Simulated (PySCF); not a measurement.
Gas-phase reaction: 3 SiH4 + C6H6 ⇌ 3 CH3SiH + C3H6 (cyclic)

Computed with PySCF (xtb for GFN2) and rigid-rotor harmonic-oscillator thermochemistry at 1 bar. † marks an energy on the PBE0/def2-TZVP geometry and frequencies; other levels use their own. MP2 freezes the core. 6-31G* has spherical d functions here. All species are closed-shell singlets. B3LYP is the form with VWN-RPA correlation. CH3SiH: computed as isolated molecules; such fragments, hydroxides, amides, oligomers or adducts are transient or little studied in the gas. MP2 isn't extrapolated to the basis-set limit; its ΔH°(298 K) is 564.6 kJ in def2-SVP and 551.7 kJ in def2-TZVPP. The harmonic model lacks anharmonicity and excited electronic states, which grow with temperature; levels with a mode under 35 cm⁻¹ are left out. Internal rotation in CH3SiH is treated as a harmonic vibration of one conformer, which makes the entropy rough.

```tsv
level	ΔE electronic, kJ	ΔH°(298 K), kJ	ΔS°(298 K), J/K	ΔG°(1000 K), kJ
B3LYP/def2-TZVP†	482	520	138	380
GFN2-xTB	602	653	122	538
HF/6-31G*	472	513	131	379
M06-2X/def2-TZVP†	434	472	138	331
MP2/def2-TZVPP†	514	552	138	411
PBE0/def2-SVP†	477	515	138	375
PBE0/def2-TZVP	466	504	138	363
LDA/def2-TZVP†	480	518	138	377
ωB97M-V/def2-TZVP†	448	486	138	345
```
ΔH° is lowest at M06-2X/def2-TZVP† and highest at GFN2-xTB. No reference value is set beside these.
